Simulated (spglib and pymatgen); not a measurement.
A powder of FeCl3 is trigonal.

Simulated powder pattern, Cu Kα, λ = 1.54184 Å (kinematic, ideal powder, no thermal factors, no anomalous dispersion; the 18 strongest lines at most, above 1 %, up to 2θ = 90°):

```
2θ (°)  I/Imax (%)
------  ----------
14.82           64
16.78           14
17.50           23
19.50           15
22.46          8.1
26.06          3.9
29.89          4.3
32.97          100
42.33           55
51.92           28
54.30           11
55.04           24
62.09          4.6
62.89           11
69.15           10
79.06          7.1
85.14           10
85.85          8.1
```

### Question
Assign Miller indices and find the cell.

### Answer
Centring P, a = 6.100 Å, b = 6.100 Å, c = 17.938 Å, α = 90.00°, β = 90.00°, γ = 120.00°. Lines: 14.82° (0003), 16.78° (1 0 -1 0), 17.50° (1 0 -1 1), 19.50° (1 0 -1 2), 22.46° (1 0 -1 3), 26.06° (1 0 -1 4), 29.89° (0006), 32.97° (1 1 -2 3)+(2 -1 -1 3), 42.33° (1 1 -2 6)+(2 -1 -1 6), 51.92° (3 0 -3 0), 54.30° (3 0 -3 3), 55.04° (2 -1 -1 9), 62.09° (0 0 0 12), 62.89° (4 -2 -2 3)+(2 2 -4 3), 69.15° (4 -2 -2 6)+(2 2 -4 6), 79.06° (2 2 -4 9)+(4 -2 -2 9), 85.14° (3 0 -3 12), 85.85° (4 1 -5 3)+(5 -1 -4 3). The structure behind the pattern has space group P312 (No. 149); the lines alone need not fix it.

The structure is the DFT-relaxed one (GGA, GGA+U or r2SCAN) of Materials Project entry mp-583463. (spglib and pymatgen; tolerance 0.01 Å.)
